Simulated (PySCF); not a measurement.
Gas-phase reaction: 2 ZrCl4.H2O + H2O2 ⇌ 2 ZrO2 + 6 HCl + Cl2

Method: PySCF energies plus ideal-gas RRHO corrections (1 bar). S°(298 K) at PBE0/def2-TZVP differs from the NASA 1993 table for H2O2 (-8 J/mol/K), ZrO2 (-6 J/mol/K); whether the harmonic model or the table's entry is off was not settled. † marks an energy on the PBE0/def2-TZVP geometry and frequencies. MP2 and CCSD(T) freeze the core. All species are closed-shell singlets. Zr: scalar-relativistic def2 core potential, no spin-orbit coupling. No R ln 2 is added for the mirror-image form of H2O2. Adducts (ZrCl4.H2O) have no counterpoise correction, and HF, PBE, BLYP, B3LYP and PBE0 lack dispersion. ZrCl4.H2O: computed as isolated molecules; such fragments, hydroxides, amides, oligomers or adducts are transient or little studied in the gas. MP2 isn't extrapolated to the basis-set limit; its ΔH°(298 K) is 1348.0 kJ in def2-SVP and 1299.6 kJ in def2-TZVPP. CCSD(T) isn't extrapolated to the basis-set limit. The harmonic model lacks anharmonicity and excited electronic states, which grow with temperature; levels with a mode under 35 cm⁻¹ are left out. Internal rotation in H2O2 is treated as a harmonic vibration of one conformer, which makes the entropy rough. Soft modes under 120 cm⁻¹ make the harmonic entropy rough for ZrCl4.H2O. Warning, large T1 diagnostic: ZrO2 (CCSD(T)/def2-SVP†).

| level | ΔE electronic, kJ | ΔH°(298 K), kJ | ΔS°(298 K), J/K | ΔG°(1800 K), kJ |
|---|---|---|---|---|
| CCSD(T)/def2-SVP† | 1508 | 1430 | 767 | 126 |
| HF/def2-TZVP† | 1629 | 1551 | 767 | 247 |
| M06-2X/def2-TZVP† | 1541 | 1463 | 767 | 160 |
| MP2/def2-TZVPP† | 1378 | 1300 | 767 | -4 |
| r2SCAN/def2-TZVP† | 1462 | 1384 | 767 | 81 |
| ωB97M-V/def2-TZVP† | 1498 | 1419 | 767 | 116 |
ΔH° is lowest at MP2/def2-TZVPP† and highest at HF/def2-TZVP†. No reference value is set beside these.
